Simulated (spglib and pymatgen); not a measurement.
```cif
data_Ba4F20Y4
_chemical_formula_sum 'Ba4 Y4 F20'
_space_group_name_H-M_alt 'C2/c'
_space_group_IT_number 15
_space_group_name_Hall '-C 2yc'
_cell_length_a 4.42624
_cell_length_b 16.18962
_cell_length_c 5.87786
_cell_angle_alpha 90.000
_cell_angle_beta 92.585
_cell_angle_gamma 90.000
loop_
_atom_site_label
_atom_site_type_symbol
_atom_site_symmetry_multiplicity
_atom_site_Wyckoff_symbol
_atom_site_fract_x
_atom_site_fract_y
_atom_site_fract_z
_atom_site_occupancy
Ba1 Ba 4 e 0.00000 0.32745 0.25000 1
Y1 Y 4 e 0.00000 0.07385 0.25000 1
F1 F 8 f 0.22660 0.03417 0.59245 1
F2 F 8 f 0.01183 0.18351 0.01197 1
F3 F 4 e 0.00000 0.61783 0.25000 1
```

Problem. With the formal charges Ba +2, Y +3, F -1, give the electrostatic site potentials and the Ewald energy per formula unit.

Solution. Ewald energy -86.04 eV per BaYF5 (-8302 kJ/mol). Potentials: Ba (4e) -18.02 V, Y (4e) -27.98 V, F (8f at 0.227, 0.034, 0.592) 10.90 V, F (8f at 0.012, 0.184, 0.012) 10.11 V, F (4e) 10.10 V (zero of potential: the cell average). This is the point-charge term alone, without repulsion, polarisation or covalency.

Coordinates from mp-752675 of the Materials Project (computed, not measured). By spglib and pymatgen, symprec 0.01 Å.
